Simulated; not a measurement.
# Gaps and decay in BP/GaN stacks, part 3 of 4

Aim: gap, minibands and decay constants of BP/GaN superlattices of several periods. The crystals are BP zinc blende(111) and GaN zinc blende(111), on a common net of side 3.217 Å (+0.0 % and +0.0 % against typed lattice constants near PBE's). Layer spacings come from each crystal relaxed along the normal on that net, and the joins take bond lengths estimated from both crystals. The stacks are then relaxed. The first steps treat the bulk crystals alone. LDA has lattice constants of its own, so the true strain differs.

LDA DFT, plane waves, PAW files (the session's first sound run).

So far, gap on path (eV): step 3 (band edges, crystal BP zinc blende(111)) 1.07; step 5 (the bulk crystal and its band edges, crystal GaN zinc blende(111)) 1.60.

**7. Band edges of the superlattice, atomic layers of each crystal 2×6, k-mesh 12×12×2**

The band edges of this cell are searched, off the mesh as well. The next step's energy window follows from its gap.

File input.yaml:

```yaml
crystal:
  lattice:
    - [3.217, 0.0, 0.0]
    - [-1.6085, 2.786003724, 0.0]
    - [1.6085, -0.928667908, 10.2310180289]
  atoms:
    - { symbol: P, position: [0.0006422262, -0.0006422262, -0.001951596] }
    - { symbol: B, position: [0.3113765236, 0.6886234764, 0.0658479323] }
    - { symbol: "N", position: [0.2608305596, 0.7391694404, 0.21752716] }
    - { symbol: Ga, position: [0.5739981379, 0.4260018621, 0.2780174502] }
    - { symbol: "N", position: [0.5116849174, 0.4883150826, 0.4649538858] }
    - { symbol: Ga, position: [-0.1748643339, 0.1748643339, 0.5245956943] }
    - { symbol: "N", position: [-0.2371251976, 0.2371251976, 0.7113802975] }
    - { symbol: Ga, position: [0.0758171087, 0.9241828913, 0.7725493506] }
kpoints:
  mp_grid: { grid: [12, 12, 2] }
  band_path: { path: [VBM, CBM], npoints: 24 }
scf:
  occupations: { method: fixed }
  max_iter: 120
hamiltonian:
  xc: lda
output:
  eigenvalues: true
  write_potential: true
  write_density: true
  volumetric_format: npy
  elf: true
```

Command:

```bash
> dft run input.yaml --threads 4 --pin off --max-ram 10240MiB --backend cpu --events-out ev --progress --plain --runs-dir out
```

Numbers of over 12 decimals in the logs are rounded to 6 here.

Output:

```text
[...]
Crystal: 8 atoms, lattice volume = 91.696 Å³
Basis set: ecut = 420 eV, 1847 PW (Γ)
Bands: 39, of which v1, the nominal top of the filled ones, is band 31 counted from 1 (30 counted from 0)
Symmetry: 2 space group operations
[...]
k-points: 86 of 288 (time reversal used)
[...]
SCF iter   1: F=—  HF=-13122.740415 eV  |F-HF|=—  |Δ(HF+E_count)|=         —  Δρ=1.17e-2  dr2=2.44e-1  ethr=1.77e-3  ⟨swp⟩=5.0  Hψ=11725  notcnv=0  defer=492
[...]
SCF iter   8: F=-13122.681491 eV  HF=-13122.681491 eV  |F-HF|=3.81e-8  |Δ(HF+E_count)|=   1.87e-7  Δρ=7.28e-6  dr2=3.85e-8  ethr=1.61e-10  ⟨swp⟩=11.2  Hψ=14773  notcnv=0
SCF 1 converged in 8 iterations: F = -13122.681491 eV  dr2 = 3.85e-8
[...]
SCF converged after 8 iterations
Free energy (F): -13122.681491 eV
[...]
Internal energy: -13122.681491 eV  (E = F + TS)
E sigma→0 (E₀):  -13122.681491 eV
Fermi energy:    10.399336 eV
[...]
--- Band table (eV; the first three rows and the last of 86) ---
  k-point 0: bands = [... 27 lower, 8.5487, 9.0822, 10.3993, 10.3993, 10.9816, 12.7645, 13.1304, 14.9351, ... 4 higher]
  k-point 1: bands = [... 27 lower, 8.5738, 8.5739, 10.3896, 10.3896, 11.8975, 12.1016, 13.1851, 14.9411, ... 4 higher]
  k-point 2: bands = [... 27 lower, 8.4827, 9.0519, 9.7292, 10.2103, 11.4906, 13.1263, 13.4428, 14.6670, ... 4 higher]
  k-point 85: bands = [... 27 lower, 7.0249, 7.4564, 7.7860, 8.5801, 12.2727, 12.7417, 13.4831, 14.5980, ... 4 higher]
```

It took 19 s on 4 threads of Intel Xeon Platinum 8375C at 2.90GHz (Ice Lake), shared host; peak memory 0.64 GiB; 72 s of CPU time.

Numbers from this step:

```yaml
gap_on_the_k_mesh: 0.5823 eV
gap_on_path: 0.5822 eV, by band count; negative where bands overlap
edge_places_on_path: 8.00e-4, 0.009596 1/A along the path
```

The electronic bands at the labelled points (eV, zero at the Fermi level (highest filled level under fixed occupations); v1 is the highest filled band, c1 the lowest empty one):

```csv
point,v4,v3,v2,v1,c1,c2,c3,c4
VBM,-1.85,-1.32,0.00,0.00,0.58,2.36,2.73,4.54
halfway,-1.85,-1.32,0.00,0.00,0.58,2.36,2.73,4.54
CBM,-1.85,-1.32,0.00,0.00,0.58,2.37,2.73,4.54
```

ELF in the ca plane at fractional y = 0.175, with atoms of Ga and N within 0.2 Å of it. It is the smooth field of the valence electrons, not physical close to the nuclei.

Ten even steps from '0' (0.04) to '9' (0.80), each cell a mean:
```
88840000000022000269998423677
66520011100122000279469610134
23200122211232101279669720001
22100222222366422248998510011
55300222222478752114554222445
78620122222468752001222225887
79840001111245432112222236996
79950000000122112246753225996
```
Columns run along c (10.4 Å), rows up along a (3.2 Å). Atoms in or near the plane, at fractional coordinates: Ga at (0.52, 0.83), N at (0.71, 0.76).

Valence density in the ca plane at fractional y = 0.175, with atoms of Ga and N within 0.2 Å of it. It is the smooth field of the valence electrons, not physical close to the nuclei.

Ten steps, logarithmic in the rise over the least value, from '_' (0 e/Å³) to '@' (34 e/Å³), each cell a mean:
```
::::..____________________--##@@**::::------::..______....
....______________________::##@@##--::==++==--..__________
____________......________..--++==::::--====--..__________
____________..::::..____..............::----::..__________
..__________..::::..............________..::....__________
......______........____........________....::::..........
::::..__________________........________....::::......::::
::::..____________________..----::........::::..........::
```
Columns run along c (10.4 Å), rows up along a (3.2 Å). Atoms in or near the plane, at fractional coordinates: Ga at (0.52, 0.83), N at (0.71, 0.76).

Electrostatic potential energy in the ca plane at fractional y = 0.175, with atoms of Ga and N within 0.2 Å of it. With pseudopotentials it is smooth inside the atoms' cores, unlike the true potential.

Ten even steps from '0' (-32 eV) to '9' (13 eV), each cell a mean:
```
35899999999974444586358899985
88999999999985444472005999999
99999987789997444584004999999
99999865568999767898657999999
89999875458999999999877799998
57999987678999999999865579975
03799999889998888999864468850
01699999999986445899876679860
```
Columns run along c (10.4 Å; values clipped at the 3rd and 97th percentile), rows up along a (3.2 Å). Atoms in or near the plane, at fractional coordinates: Ga at (0.52, 0.83), N at (0.71, 0.76).

The searched edges give 0.582 eV, as on the mesh.

**8. Minibands and complex bands along the stacking, atomic layers of each crystal 2×6, k-mesh 12×12×2**

This step: LDA DFT, plane waves, PAW files; complex bands by layer matching along the plane's normal.

The whole cell is now the period, so open channels are minibands and Im kz is the decay through the stack.

input.yaml, as its differences from that of step 7:

```diff
@@ -16,3 +16,2 @@
   mp_grid: { grid: [12, 12, 2] }
-  band_path: { path: [VBM, CBM], npoints: 24 }
 scf:
@@ -24,5 +23,6 @@
   eigenvalues: true
-  write_potential: true
-  write_density: true
-  volumetric_format: npy
-  elf: true
+  transmission:
+    leads: [[0, 0]]
+    kpoints: [[0.0, 0.0], [0.5, 0.0]]
+    e_range: [-1.5, 2.08]
+    de: 0.05
```

Output:

```text
[...]
Crystal: 8 atoms, lattice volume = 91.696 Å³
Basis set: ecut = 420 eV, 1847 PW (Γ)
Bands: 39, of which v1, the nominal top of the filled ones, is band 31 counted from 1 (30 counted from 0)
Symmetry: 2 space group operations
[...]
k-points: 86 of 288 (time reversal used)
[...]
SCF iter   1: F=—  HF=-13122.740415 eV  |F-HF|=—  |Δ(HF+E_count)|=         —  Δρ=1.17e-2  dr2=2.44e-1  ethr=1.77e-3  ⟨swp⟩=5.0  Hψ=11725  notcnv=0  defer=492
[...]
SCF iter   8: F=-13122.681491 eV  HF=-13122.681491 eV  |F-HF|=3.81e-8  |Δ(HF+E_count)|=   1.87e-7  Δρ=7.28e-6  dr2=3.85e-8  ethr=1.61e-10  ⟨swp⟩=11.2  Hψ=14773  notcnv=0
SCF 1 converged in 8 iterations: F = -13122.681491 eV  dr2 = 3.85e-8
[...]
transmission: 13 of 26 steps passed
transmission: 26 of 26 steps passed
SCF converged after 8 iterations
Free energy (F): -13122.681491 eV
[...]
Internal energy: -13122.681491 eV  (E = F + TS)
E sigma→0 (E₀):  -13122.681491 eV
Fermi energy:    10.399336 eV
[...]
--- Band table (eV; the first three rows and the last of 86) ---
  k-point 0: bands = [... 27 lower, 8.5487, 9.0822, 10.3993, 10.3993, 10.9816, 12.7645, 13.1304, 14.9351, ... 4 higher]
  k-point 1: bands = [... 27 lower, 8.5738, 8.5739, 10.3896, 10.3896, 11.8975, 12.1016, 13.1851, 14.9411, ... 4 higher]
  k-point 2: bands = [... 27 lower, 8.4827, 9.0519, 9.7292, 10.2103, 11.4906, 13.1263, 13.4428, 14.6670, ... 4 higher]
  k-point 85: bands = [... 27 lower, 7.0249, 7.4564, 7.7860, 8.5801, 12.2727, 12.7417, 13.4831, 14.5980, ... 4 higher]
--- Transmission ---
  basis      : 85 plane waves across, 13 finite elements along
  points     : 2, as listed
  energies   : 72 from -1.500000 to 2.050000 eV about the Fermi level, 0.050000 eV apart; the leads are filled to 0.291135 eV, and channels, transmission and decay are at 0.300000 eV
  crystal 0  : P1B1N3Ga3, at the sites [0, 0], period 10.2310 Å: whole cells are its period
    offset         : up to 0.0000 Å between an atom of the period and one for which it stands
    channels       : 0.000000e0 a spin
    conductance    : none, the energies end too early or step too widely for 300 K: set another output.transmission.e_range or a lower de, or, where they end at an eighth of basis.ecutwfc, a higher one
    slowest decay  : 0.1074 /Å at (0.0000, 0.0000)
```

Elapsed: 10 s, on 4 threads; peak memory 0.57 GiB; 35 s of CPU time.

This step gave:

| Property | Result |
| --- | --- |
| decay constant at the filling level, zone centre | 0.1074 Å⁻¹ |
| decay constant at the filling level, slowest listed point | 0.1074 Å⁻¹ |

Lower lead, k parallel (0, 0); values up to 1.5 1/Å, a degenerate pair printed once or twice; energies at which all values exceed this have no row. Table of Im kz of the slowest decaying states by energy, zero at the highest filled level on the SCF mesh:

```csv
energy (eV),decay 1 (Å⁻¹),decay 2 (Å⁻¹),decay 3 (Å⁻¹),decay 4 (Å⁻¹)
-1.5000,0.418,0.418,1.41,1.41
-1.2500,0.0528,0.474,0.474,1.39
-1.0000,0.106,0.499,0.499,1.37
-0.7500,0.131,0.503,0.503,1.35
-0.5000,0.143,0.487,0.487,1.34
-0.2500,0.145,0.436,0.436,1.32
0.0000,0.0464,0.0490,0.137,1.30
0.2500,0.114,0.462,0.462,1.28
0.5000,0.0623,0.534,1.26,1.26
0.7500,0.576,1.24,1.24,1.48
1.0000,0.604,0.604,1.22,1.22
1.2500,0.624,0.624,1.20,1.20
1.5000,0.00529,0.637,0.637,1.18
1.7500,0.647,0.647,1.15,1.15
2.0000,0.652,0.652,1.10,1.13
```

Lower lead, k parallel (0.5, 0); values up to 1.5 1/Å, a degenerate pair printed once or twice; energies at which all values exceed this have no row. Table of Im kz of the slowest decaying states by energy, zero at the highest filled level on the SCF mesh:

```csv
energy (eV),decay 1 (Å⁻¹),decay 2 (Å⁻¹),decay 3 (Å⁻¹),decay 4 (Å⁻¹)
-1.50,0.176,0.292,0.366,1.11
-1.35,0.198,0.345,0.366,1.09
-1.20,0.216,0.366,0.384,1.06
-1.05,0.232,0.365,0.415,1.04
-0.95,0.240,0.363,0.433,1.03
-0.80,0.252,0.361,0.456,1.00
-0.65,0.261,0.358,0.475,0.982
-0.50,0.269,0.354,0.492,0.960
-0.35,0.276,0.349,0.507,0.936
-0.20,0.280,0.343,0.520,0.913
-0.10,0.283,0.339,0.528,0.897
0.00,0.284,0.335,0.536,0.881
0.05,0.285,0.333,0.539,0.873
0.20,0.285,0.326,0.548,0.848
0.35,0.282,0.319,0.556,0.822
0.50,0.276,0.313,0.564,0.796
0.65,0.265,0.309,0.570,0.769
0.75,0.256,0.306,0.574,0.751
0.90,0.237,0.303,0.578,0.722
1.05,0.214,0.299,0.583,0.692
1.20,0.182,0.295,0.586,0.661
1.35,0.137,0.290,0.589,0.629
1.50,0.0420,0.283,0.591,0.594
1.60,0.279,0.569,0.591,-
1.75,0.271,0.530,0.592,-
1.90,0.0454,0.261,0.486,0.593
2.05,0.101,0.249,0.434,0.593
```

At the listed wavevectors the last open channel is at -1.35 eV and the next at +0.60 eV on the grid, wider than the gap, since narrow bands can fall between grid energies. At +0.30 eV, the grid energy nearest the filling level (the middle of the gap on the SCF mesh), the slowest state at the listed wavevectors decays with κ = 0.107 Å⁻¹, its amplitude falling by e over 9.3 Å.

**9. Relaxing the interfaces, stack BP 6 / GaN 6, atomic layers of each crystal 6×6**

This step: LDA DFT, plane waves, PAW files.

System of this step: BP (6) / GaN (6). The cell holds 12 atoms: 3 P, 3 B, 3 N and 3 Ga. Cell: a = 3.217 Å, b = 3.217 Å, c = 15.402 Å, α = 90.0°, β = 90.0°, γ = 120.0°. Regions: 0: BP, 6 atoms (3 P and 3 B); 1: GaN, 6 atoms (3 N and 3 Ga). The structure's axis is c.

The stack is relaxed at a fixed cell, since the spacings at the joins were only estimated. The total length stays as laid.

File input.yaml:

```yaml
crystal:
  lattice:
    - [3.217, 0.0, 0.0]
    - [-1.6085, 2.786003724, 0.0]
    - [0.0, 0.0, 15.4021416914]
  atoms:
    - { symbol: P, position: [0.0, 0.0, 0.0] }
    - { symbol: B, position: [0.3333333333, 0.6666666667, 0.041500834] }
    - { symbol: P, position: [0.3333333333, 0.6666666667, 0.1678702795] }
    - { symbol: B, position: [0.6666666667, 0.3333333333, 0.2093711135] }
    - { symbol: P, position: [0.6666666667, 0.3333333333, 0.3357405591] }
    - { symbol: B, position: [0.0, 0.0, 0.377241393] }
    - { symbol: "N", position: [0.0, 0.0, 0.4791699991] }
    - { symbol: Ga, position: [0.3333333333, 0.6666666667, 0.51910002] }
    - { symbol: "N", position: [0.3333333333, 0.6666666667, 0.6446330529] }
    - { symbol: Ga, position: [0.6666666667, 0.3333333333, 0.6845630738] }
    - { symbol: "N", position: [0.6666666667, 0.3333333333, 0.8100961067] }
    - { symbol: Ga, position: [0.0, 0.0, 0.8500261276] }
kpoints:
  mp_grid: { grid: [12, 12, 2] }
scf:
  occupations: { method: fixed }
  max_iter: 120
hamiltonian:
  xc: lda
output:
  eigenvalues: false
  forces: true
relax:
  f_tol: 0.02
  max_steps: 40
```

Output:

```text
[...]
Crystal: 12 atoms, lattice volume = 138.043 Å³
Basis set: ecut = 420 eV, 2775 PW (Γ)
Bands: 51, of which v1, the nominal top of the filled ones, is band 39 counted from 1 (38 counted from 0)
Symmetry: 6 space group operations
[...]
k-points: 38 of 288 (time reversal used)
[...]
SCF iter   1: F=—  HF=-14875.951123 eV  |F-HF|=—  |Δ(HF+E_count)|=         —  Δρ=9.95e-3  dr2=2.55e-1  ethr=1.77e-3  ⟨swp⟩=5.3  Hψ=6828  notcnv=0  defer=347
[...]
SCF iter   6: F=-14875.893218 eV  HF=-14875.893221 eV  |F-HF|=3.28e-6  |Δ(HF+E_count)|=   9.15e-6  Δρ=5.37e-5  dr2=3.83e-6  ethr=1.28e-8  ⟨swp⟩=4.4  Hψ=6491  notcnv=0
SCF 1 converged in 6 iterations: F = -14875.893218 eV  dr2 = 3.83e-6
[...]
relax step   1: F+E_penalty+E_count = -14875.89321794 eV  Δ(F+E_penalty+E_count) = +0.000e0 eV  max|allowed force component| = 9.694e-1 eV/Å  Δτ_max = 0.0000 Å  (6 SCF iters, dr2 threshold 1.00e-5 eV, accepted)
[...]
SCF iter   5: F=-14875.923090 eV  HF=-14875.923092 eV  |F-HF|=1.65e-6  |Δ(HF+E_count)|=   1.55e-5  Δρ=4.62e-5  dr2=2.53e-6  ethr=6.23e-8  ⟨swp⟩=4.1  Hψ=6167  notcnv=0
SCF 2 converged in 5 iterations: F = -14875.923090 eV  dr2 = 2.53e-6
relax step   2: F+E_penalty+E_count = -14875.92309026 eV  Δ(F+E_penalty+E_count) = -2.987e-2 eV  max|allowed force component| = 2.350e-1 eV/Å  Δτ_max = 0.0365 Å  (5 SCF iters, dr2 threshold 5.87e-5 eV, accepted)
SCF iter   1: F=—  HF=-14875.925854 eV  |F-HF|=—  |Δ(HF+E_count)|=         —  Δρ=9.46e-4  dr2=1.07e-3  ethr=8.97e-6  ⟨swp⟩=4.0  Hψ=3984  notcnv=0  defer=114
[...]
SCF iter   4: F=-14875.925575 eV  HF=-14875.925578 eV  |F-HF|=2.57e-6  |Δ(HF+E_count)|=   5.14e-6  Δρ=3.88e-5  dr2=2.85e-6  ethr=4.42e-9  ⟨swp⟩=5.0  Hψ=6773  notcnv=0
SCF 3 converged in 4 iterations: F = -14875.925575 eV  dr2 = 2.85e-6
relax step   3: F+E_penalty+E_count = -14875.92557533 eV  Δ(F+E_penalty+E_count) = -2.485e-3 eV  max|allowed force component| = 1.632e-1 eV/Å  Δτ_max = 0.0080 Å  (4 SCF iters, dr2 threshold 3.45e-6 eV, accepted)
[...]
relax step   4: F+E_penalty+E_count = -14875.92651542 eV  Δ(F+E_penalty+E_count) = -9.401e-4 eV  max|allowed force component| = 1.912e-2 eV/Å  Δτ_max = 0.0043 Å  (4 SCF iters, dr2 threshold 1.66e-6 eV, accepted)
[...]
SCF iter   3: F=-14875.926516 eV  HF=-14875.926516 eV  |F-HF|=6.50e-8  |Δ(HF+E_count)|=   6.61e-8  Δρ=6.77e-6  dr2=9.55e-8  ethr=1.28e-10  ⟨swp⟩=4.1  Hψ=6245  notcnv=0
SCF 5 converged in 3 iterations: F = -14875.926516 eV  dr2 = 9.55e-8
relax step   5: F+E_penalty+E_count = -14875.92651596 eV  Δ(F+E_penalty+E_count) = -5.413e-7 eV  max|allowed force component| = 1.900e-2 eV/Å  Δτ_max = 0.0000 Å  (3 SCF iters, accepted)
SCF converged after 3 iterations
Free energy (F): -14875.926516 eV
[...]
Internal energy: -14875.926516 eV  (E = F + TS)
E sigma→0 (E₀):  -14875.926516 eV
Fermi energy:    10.219983 eV
[...]
--- Forces (eV/Å), atoms counted from 1 ---
  atom   1  P     -0.00000000     0.00000000    -0.01402087
  atom   2  B     -0.00000000     0.00000000    -0.00373801
  atom   3  P      0.00000000     0.00000000     0.00237550
  atom   4  B      0.00000000     0.00000000     0.00402106
  atom   5  P     -0.00000000    -0.00000000    -0.00734919
  atom   6  B      0.00000000     0.00000000     0.01090264
  atom   7  N     -0.00000000     0.00000000    -0.01837524
  atom   8  Ga     0.00000000     0.00000000     0.01525970
  atom   9  N      0.00000000     0.00000000    -0.00531994
  atom  10  Ga     0.00000000     0.00000000    -0.00200959
  atom  11  N      0.00000000    -0.00000000    -0.00082693
  atom  12  Ga     0.00000000     0.00000000     0.01899268
  max |Σ_I F_I| component: 8.82e-5 eV/Å
--- Relaxed structure (5 steps of the walk, 5 accepted, 0 SCFs on fresh bases) ---
  F+E_penalty+E_count = -14875.92651596 eV   max|allowed force component| = 1.900e-2 eV/Å
  atoms:
    - { symbol: P, position: [0, 0, 0.00101725] }
    - { symbol: B, position: [0.333333, 0.666667, 0.041504] }
    - { symbol: P, position: [0.333333, 0.666667, 0.167386] }
    - { symbol: B, position: [0.666667, 0.333333, 0.208119] }
    - { symbol: P, position: [0.666667, 0.333333, 0.333687] }
    - { symbol: B, position: [0, 0, 0.378855] }
    - { symbol: N, position: [0, 0, 0.479915] }
    - { symbol: Ga, position: [0.333333, 0.666667, 0.520325] }
    - { symbol: N, position: [0.333333, 0.666667, 0.644802] }
    - { symbol: Ga, position: [0.666667, 0.333333, 0.684653] }
    - { symbol: N, position: [0.666667, 0.333333, 0.809177] }
    - { symbol: Ga, position: [0, 0, 0.849871] }
[...]
```

The job ended after 15 s (4 threads; peak memory 0.61 GiB).

Relaxation path:

```csv
step,energy less that of the first step (eV),largest force component (eV/Å)
1,0.0000,0.9694
2,-0.0299,0.2350
3,-0.0324,0.1632
4,-0.0333,0.0191
5,-0.0333,0.0190
```

Forces are held to the 6 operations that the run works with; a distortion that breaks them can't arise in this run.

The atoms that moved most (Å):

```csv
atom,dx,dy,dz,length
P5,0.000,0.000,-0.032,0.032
B6,0.000,0.000,0.025,0.025
B4,0.000,0.000,-0.019,0.019
Ga8,0.000,0.000,0.019,0.019
P1,0.000,0.000,0.016,0.016
N11,0.000,0.000,-0.014,0.014
N7,0.000,0.000,0.011,0.011
P3,0.000,0.000,-0.007,0.007
```

Final coordinates:

```cif
data_structure
_symmetry_space_group_name_H-M 'P 1'
_symmetry_Int_Tables_number 1
_cell_length_a 3.2170
_cell_length_b 3.2170
_cell_length_c 15.4021
_cell_angle_alpha 90.000
_cell_angle_beta 90.000
_cell_angle_gamma 120.000
_cell_volume 138.04
loop_
_atom_site_label
_atom_site_type_symbol
_atom_site_fract_x
_atom_site_fract_y
_atom_site_fract_z
_atom_site_occupancy
P1 P 0.00000 0.00000 0.00102 1
B2 B 0.33333 0.66667 0.04150 1
P3 P 0.33333 0.66667 0.16739 1
B4 B 0.66667 0.33333 0.20812 1
P5 P 0.66667 0.33333 0.33369 1
B6 B 0.00000 0.00000 0.37886 1
N7 N 0.00000 0.00000 0.47992 1
Ga8 Ga 0.33333 0.66667 0.52032 1
N9 N 0.33333 0.66667 0.64480 1
Ga10 Ga 0.66667 0.33333 0.68465 1
N11 N 0.66667 0.33333 0.80918 1
Ga12 Ga 0.00000 0.00000 0.84987 1
```

Numbers from this step:

```
free energy  : -14875.9265 eV
Fermi energy : 10.22 eV
```

The largest force component on a free atom ends at 0.019 eV/Å.

[end of part 3 of 4]

[Logs are printed without paths, hosts, clocks, repeated set-up lines and the standing remarks that a program may print on its own settings, such as how far it seeks lower states.]

[Hosts, paths, dates, database ids (printed as entryN), source tags and the programs' standing remarks are cut or masked in the printed files.]
